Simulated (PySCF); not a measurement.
Gas-phase reaction: 4 GeO + 2 FO → 3 GeO₂ + GeF₂

Energies from PySCF, thermal terms from the rigid-rotor harmonic-oscillator model, ideal gas at 1 bar. † marks an energy on the PBE0/def2-TZVP geometry and frequencies; other levels use their own. CCSD(T) freezes the core. Open shells (unrestricted): FO (multiplicity 2, electronic degeneracy 4); the rest are closed-shell singlets. Spin-orbit splitting is ignored; it lowers the true energy and changes the entropy of FO. Ge: all electrons, no relativistic terms. GeO₂: computed as isolated molecules; such fragments, hydroxides, amides, oligomers or adducts are transient or little studied in the gas. CCSD(T) isn't extrapolated to the basis-set limit; its ΔH°(298 K) is -751.2 kJ in def2-SVP and -875.7 kJ in def2-TZVPP. The harmonic model lacks anharmonicity and excited electronic states, which grow with temperature; levels with a mode under 35 cm⁻¹ are left out. Warning, large T1 diagnostic: GeO, GeO₂ (CCSD(T)/def2-SVP†).

```
level               ΔE electronic, kJ  ΔH°(298 K), kJ  ΔS°(298 K), J/K  ΔG°(2000 K), kJ
------------------  -----------------  --------------  ---------------  ---------------
CCSD(T)/def2-SVP†                -761            -751             -324             -137
PBE/def2-TZVP†                   -872            -863             -324             -249
PBE0/def2-SVP†                   -787            -777             -324             -163
PBE0/def2-TZVP                   -860            -850             -324             -236
r2SCAN/def2-TZVP†                -899            -889             -324             -275
ωB97M-V/def2-TZVP†               -835            -826             -324             -212
```
ΔH° is lowest at r2SCAN/def2-TZVP† and highest at CCSD(T)/def2-SVP†. No reference value is set beside these.
